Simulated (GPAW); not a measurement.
Input and output of a self-consistent single point for Ge (R-3m, 2 atoms in the cell) (GPAW).

Level of theory: PBE, GPAW PAW datasets PBE (gpaw-data 1.0.1) (plane waves; GPAW).

```yaml
crystal:
  lattice:
    - [0.00000, 2.84314, 2.84314]
    - [2.84314, 0.00000, 2.84314]
    - [2.84314, 2.84314, 0.00000]
  atoms:
    - { symbol: Ge, position: [0.00508, 0.00508, 0.00508] }
    - { symbol: Ge, position: [0.25000, 0.25000, 0.25000] }
```

Reference input (self-consistent single point, DFT PBE, plane waves, GPAW PAW datasets PBE (gpaw-data 1.0.1)): mode = pw; ecut = 600 eV; xc = PBE; kpts = 5 5 5; mesh shift (steps) = 0 0 0; occupations.name = fermi-dirac; occupations.width = 0.01 eV; nbands = -8; convergence.bands = -6; symmetry.symmorphic = false; symmetry.tolerance = 0.0005; maxiter = 100. This run's input differs from it in these lines:

```diff
@@ -2,3 +2,3 @@
 from ase.units import GPa
-from gpaw import GPAW, PW, FermiDirac
+from gpaw import GPAW, PW
 
@@ -14,6 +14,5 @@
             xc='PBE',
-            kpts=(5, 5, 5),
-            occupations=FermiDirac(0.01),
-            nbands=-8,
-            convergence={'bands': -6},
+            kpts={'size': (8, 8, 8), 'gamma': True},
+            occupations={'name': 'methfessel-paxton', 'width': 0.5, 'order': 1},
+            nbands=-10,
             symmetry={'symmorphic': False, 'tolerance': 0.0005},
```

Output, abridged:

```
     iter     time        total  log10-change:
                         energy   eigst   dens
iter:   1 --:--:--    -9.026902
iter:   2 --:--:--    -9.024512   -2.72  -0.89
iter:   3 --:--:--    -9.001848   -2.36  -0.91
iter:   4 --:--:--    -8.996372   -4.04  -1.65
iter:   5 --:--:--    -8.996542   -3.73  -1.87
iter:   6 --:--:--    -8.995366c  -4.53  -2.03
iter:   7 --:--:--    -8.995379c  -5.85  -3.12
iter:   8 --:--:--    -8.995379c  -7.14  -3.24
iter:   9 --:--:--    -8.995379c  -8.31c -4.17c
Converged after 9 iterations.

Dipole moment: (-3.872629, -3.872629, -3.872629) |e|*Ang

Energy contributions relative to reference atoms: (reference = -114195.275705)

Kinetic:        +24.610432
Potential:      -22.081872
External:        +0.000000
XC:             -11.533251
Entropy (-ST):   +0.005739
Local:           +0.005486
SIC:             +0.000000
--------------------------
Free energy:     -8.993466
Extrapolated:    -8.995379

Showing only first 2 kpts
 Kpt  Band  Eigenvalues  Occupancy
  0     2      5.76997    1.31473
  0     3      5.95614    0.69648
  0     4      5.95614    0.69648
  0     5      8.26266   -0.00000

  1     2      4.06920    2.00000
  1     3      5.34561    2.05733
  1     4      7.48315   -0.00005
  1     5      9.02252   -0.00000

Fermi level: 5.86481

No gap
No difference between direct/indirect transitions
Energy (eV): -8.995379

Forces in eV/Ang:
  0 Ge   -0.34565   -0.34565   -0.34565
  1 Ge    0.34565    0.34565    0.34565

Stress tensor:
    -0.018386    -0.006232    -0.006232
    -0.006232    -0.018386    -0.006232
    -0.006232    -0.006232    -0.018386
Stress (GPa, Voigt): [-2.9457 -2.9457 -2.9457 -0.9985 -0.9985 -0.9985]
```

The run converged in 9 iterations. GPAW prints stress with tension positive. Against the reference run the free energy goes down by 44.3 meV/atom, the pressure goes from 3.20 to 2.95 GPa and the largest force moves little (0.600 to 0.599 eV/Å).

The starting cell has typed, rounded lattice constants, without a prior relaxation at this level. Its lattice was rescaled by up to half a per cent. One atom was moved a little off its site on purpose.
